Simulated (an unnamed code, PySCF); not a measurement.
System: SiCl₃, net charge -1, singlet state. It need not be the lowest isomer of its formula. Whether it binds its extra electron was not tested at this geometry. 
Coordinates optimised at B3LYP-D3(BJ)/def2-TZVP (unnamed code):
```xyz
4

Si    -0.0410    -0.0297     0.8560
Cl    -0.0354     1.9437    -0.1700
Cl     1.7099    -0.9220    -0.1858
Cl    -1.6407    -0.9973    -0.3490
```
Charge -1, spin multiplicity 1.

Total electronic energies in hartree. Valence correlation only, unless marked. Spin-orbit coupling is left out. Non-relativistic. CBS(X,Y): correlation extrapolated as X^-3; Hartree-Fock from the larger set.

| level | program | energy (Eh) |
|---|---|---|
| RI-HF/aug-cc-pV(T+d)Z | unnamed code | -1667.70280 |
| RI-HF/aug-cc-pV(Q+d)Z | unnamed code | -1667.71415 |
| TPSSh/def2-TZVPD | PySCF | -1670.41558 |
| M06-2X/def2-TZVPD | PySCF | -1670.29989 |
| RI-MP2/cc-pV(Q+d)Z | unnamed code | -1668.46789 |
| SCS-MP2/STO-3G | unnamed code | -1649.50612 |
| CCSD/CBS(aug-cc-pV(T+d)Z,aug-cc-pV(Q+d)Z) | unnamed code | -1668.5638 |
| CCSD(T)/6-31G | unnamed code | -1667.66543 |
| CCSD(T)/CBS(aug-cc-pV(T+d)Z,aug-cc-pV(Q+d)Z) | unnamed code | -1668.6093 |

Totals of different functionals don't rank their quality; only differences between species are comparable.
